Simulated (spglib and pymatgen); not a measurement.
Space group Fd-3m, origin choice 1 (No. 227); a = b = c = 7.5495 Å, α = β = γ = 90.00°

```csv
atom,site,symmetry,x,y,z
Y,8b,-43m,0.5000,0.5000,0.5000
Ir,16c,.-3m,0.1250,0.1250,0.1250
```

### Question
Generate every atomic position in the conventional cell.

### Answer
24 atoms, in fractional coordinates:

```tsv
atom	x	y	z
Y	0.0000	0.0000	0.5000
Y	0.0000	0.5000	0.0000
Y	0.2500	0.2500	0.7500
Y	0.2500	0.7500	0.2500
Y	0.5000	0.0000	0.0000
Y	0.5000	0.5000	0.5000
Y	0.7500	0.2500	0.2500
Y	0.7500	0.7500	0.7500
Ir	0.1250	0.1250	0.1250
Ir	0.1250	0.3750	0.3750
Ir	0.1250	0.6250	0.6250
Ir	0.1250	0.8750	0.8750
Ir	0.3750	0.1250	0.3750
Ir	0.3750	0.3750	0.1250
Ir	0.3750	0.6250	0.8750
Ir	0.3750	0.8750	0.6250
Ir	0.6250	0.1250	0.6250
Ir	0.6250	0.3750	0.8750
Ir	0.6250	0.6250	0.1250
Ir	0.6250	0.8750	0.3750
Ir	0.8750	0.1250	0.8750
Ir	0.8750	0.3750	0.6250
Ir	0.8750	0.6250	0.3750
Ir	0.8750	0.8750	0.1250
```

Coordinates from mp-2762 of the Materials Project (computed, not measured). Analysis: spglib and pymatgen, 0.01 Å.
